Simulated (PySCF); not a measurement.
H2I2Si, charge -1, doublet, geometry from GFN2-xTB (a state made from the parent by changing its charge; the spin is typed, not shown lowest) (all electrons, no relativity) (in this run its highest filled SCF level lies above zero, so its values depend strongly on the basis, on diffuse functions most of all). Base run: PBE/STO-3G run with PySCF.

PySCF was given this input:
```python
from pyscf import gto, scf, dft

mol = gto.Mole()
mol.atom = '''
    Si   -0.000248   -0.268467    0.009899
    I     2.696557    0.053061   -0.014447
    I    -2.696454    0.058952    0.010316
    H     0.004565   -1.044731    1.242786
    H    -0.006576   -1.133412   -1.162469
'''
mol.basis = 'sto-3g'
mol.charge = -1
mol.spin = 1
mol.verbose = 4
mol.build()

mf = dft.UKS(mol)
mf.xc = 'pbe'
mf.kernel()
```

The base run was repeated with changes; each row names its change, and settings that it needs were set with it.

```
change                                                                                         basis functions        E (Eh)  HOMO (eV)
---------------------------------------------------------------------------------------------  ---------------  ------------  ---------
base                                                                                                        65  -13991.56567       3.80
basis = jorge-DZP-DKH; relativity = spin-free X2C                                                          130  -14510.54891      -0.02
basis = x2c-TZVPall; relativity = spin-free X2C                                                            169  -14521.98839      -0.03
basis = jorge-DZP-DKH; relativity = spin-free X2C; nucleus = Gaussian (with mol.nucmod = 'G')              130  -14510.14418      -0.02
basis = ANO-RCC-VDZP; relativity = spin-free X2C                                                           114  -14521.67440      -0.10
basis = x2c-TZVPall; relativity = spin-free X2C; nucleus = Gaussian (with mol.nucmod = 'G')                169  -14521.58435      -0.03
basis = ANO-RCC-VDZP; relativity = none                                                                    114  -13644.85217      -0.72
basis = jorge-DZP-DKH; relativity = none                                                                   130  -13977.97292      -0.14
basis = ANO-RCC-VDZP; relativity = spin-free X2C; nucleus = Gaussian (with mol.nucmod = 'G')               114  -14521.19734      -0.10
basis = x2c-TZVPall; relativity = none                                                                     169  -13824.43228      -0.08
```

Absolute energies of different levels of theory aren't comparable as measures of quality.

Open shells are given as the SCF converged; they aren't shown to be the lowest states, and a large step between rows can be another state.

Basis sets contracted for a relativistic Hamiltonian are a mismatch without it, so the rows without relativity aren't non-relativistic limits. No row has spin-orbit coupling; sets with core potentials leave out the core electrons.
